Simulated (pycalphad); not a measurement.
CALPHAD calculation (pycalphad, COST 507 light-alloy database (1999)), 1 atm. The data set is of 1999 and partly superseded. Diffusion is slow at the low end, where real alloys seldom reach equilibrium.

Ti-1.125Ta (wt.%): equilibrium cooling sequence

```
T (K)      phases above     phases below
------  ---------------  ---------------
1945.0           LIQUID  BCC_A2 + LIQUID
1943.5  BCC_A2 + LIQUID           BCC_A2
1150.3           BCC_A2  BCC_A2 + HCP_A3
1142.9  BCC_A2 + HCP_A3           HCP_A3
```

Changes were sought between steps of 40 K, so a narrower field can be missed.

BCC_A2 is bcc; HCP_A3 is hcp.
